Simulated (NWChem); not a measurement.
# C3H6Se; SMILES [Se](C=C)C

```xyz
10

C     -0.1132    -2.4190     0.1312
C     -0.5666    -1.1990    -0.1663
Se     0.4554     0.3859    -0.0208
C     -1.0212     1.6413     0.1039
H      0.8841    -2.5876     0.5480
H     -0.7373    -3.2992    -0.0465
H     -1.5733    -1.0570    -0.5764
H     -1.6843     1.5423    -0.7664
H     -0.5812     2.6476     0.1025
H     -1.5853     1.4941     1.0341
```
Atoms are numbered in this order, from 1.

Results from NWChem. Medium grid unless said otherwise, to which SCAN and Minnesota functionals are sensitive. All runs use the structure optimised with PBE0/def2-SVP. B3LYP is NWChem's, with the RPA form of VWN correlation.

Question: Order these by “highest occupied level (eV)”, lowest first: B3LYP/def2-SVP; LDA (Slater exchange, VWN5)/def2-SVP; r2SCAN/def2-SVP; PBE0/def2-SVP.

Answer: PBE0/def2-SVP (-5.91), B3LYP/def2-SVP (-5.65), r2SCAN/def2-SVP (-5.07), LDA (Slater exchange, VWN5)/def2-SVP (-4.92)
